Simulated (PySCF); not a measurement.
Gas-phase reaction: 3 AlH2Cl = AlCl + 2 Cl + 2 AlH3

Energies from PySCF, thermal terms from the rigid-rotor harmonic-oscillator model, ideal gas at 1 bar. † marks an energy on the PBE0/def2-TZVP geometry and frequencies; other levels use their own. Open shells (unrestricted): Cl (multiplicity 2); the rest are closed-shell singlets. Spin-orbit splitting is ignored; it lowers the true energy and changes the entropy of Cl. B3LYP is the form with VWN-RPA correlation. AlH2Cl, AlH3: computed as isolated molecules; such fragments, hydroxides, amides, oligomers or adducts are transient or little studied in the gas.

```json
[
 {"level": "B3LYP/def2-TZVP†", "ΔH°(298 K), kJ": "___"},
 {"level": "PBE/def2-TZVP†", "ΔH°(298 K), kJ": "___"},
 {"level": "PBE0/def2-QZVP†", "ΔH°(298 K), kJ": "___"},
 {"level": "PBE0/def2-SVP†", "ΔH°(298 K), kJ": "803"},
 {"level": "PBE0/def2-TZVP", "ΔH°(298 K), kJ": "802"},
 {"level": "ωB97M-V/def2-TZVP†", "ΔH°(298 K), kJ": "802"}
]
```

Task: What belongs in the gaps?

Result: 
- B3LYP/def2-TZVP†, ΔH°(298 K), kJ: 766
- PBE/def2-TZVP†, ΔH°(298 K), kJ: 800
- PBE0/def2-QZVP†, ΔH°(298 K), kJ: 803
